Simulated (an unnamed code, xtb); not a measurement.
This triplet is an excited state, 2.02 eV above the relaxed singlet at the level frozen-core CCSD(T)/cc-pVTZ // B3LYP-D3(BJ)/def2-TZVP (unnamed code).

Species: CH3FGe, SMILES `[CH3][Ge][F]` (excited triplet) (charge 0, multiplicity 3).

### Question
Give a relaxed geometry from GFN2-xTB (xtb).

### Answer
the end point of this relaxation (outside a Z-matrix the atoms follow the SMILES, hydrogens last).
Bonded distances (Å): C1–Ge2 2.177, C1–H4 1.079, C1–H5 1.078, C1–H6 1.079, Ge2–F3 1.861. Bond angles (°): Ge2–C1–H4 104.6, Ge2–C1–H5 105.2, Ge2–C1–H6 104.4, H4–C1–H5 114.0, H4–C1–H6 113.3, H5–C1–H6 114.0, C1–Ge2–F3 98.4.
